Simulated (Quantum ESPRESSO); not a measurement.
## Cs2RbScF6 (Fm-3m) under strain

```yaml
crystal:
  lattice:
    - [0.00000, 4.75953, 4.75953]
    - [4.75953, 0.00000, 4.75953]
    - [4.75953, 4.75953, 0.00000]
  atoms:
    - { symbol: Cs, position: [0.75000, 0.75000, 0.75000] }
    - { symbol: Cs, position: [0.25000, 0.25000, 0.25000] }
    - { symbol: Rb, position: [0.50000, 0.50000, 0.50000] }
    - { symbol: Sc, position: [0.00000, 0.00000, 0.00000] }
    - { symbol: F, position: [0.78518, 0.21482, 0.21482] }
    - { symbol: F, position: [0.21482, 0.78518, 0.78518] }
    - { symbol: F, position: [0.21482, 0.78518, 0.21482] }
    - { symbol: F, position: [0.78518, 0.21482, 0.78518] }
    - { symbol: F, position: [0.21482, 0.21482, 0.78518] }
    - { symbol: F, position: [0.78518, 0.78518, 0.21482] }
```
The cell comes from the Materials Project (a computed structure). It is Cs2RbScF6 in Fm-3m; whether this form has been observed was not checked. Stability against distortions was not tested. The run has no spin polarisation.

Isotropic strain: all lattice vectors are scaled together, so the volume changes by about three times as much; fractional positions kept.

Method: field gradients by PBE PAW (JTH datasets; density from pw.x of a modified build of Quantum ESPRESSO, gradients reconstructed from it by a script), 22.5 Ha, k-mesh 4×4×4 through Γ. Values are those of the named site's first atom. Cores are frozen. Against all-electron runs on small test molecules, this scheme's |Vzz| missed by −11 % on Sc, −6 to +4 % (−29 % in KF) on F. Cs, Rb had no test against all-electron runs. Spin–orbit coupling is left out, a limit on Cs. The structure is static (0 K, no zero-point motion).

Unchanged cell: Vzz F (a.u.) = 0.195.

Task: How do these values move along the path (lattice scale factor: 0.98, 1.02)?

Result: 
| lattice scale factor | Vzz F (a.u.) |
|---|---|
| 0.98 | 0.127 |
| 1 | 0.195 |
| 1.02 | 0.257 |
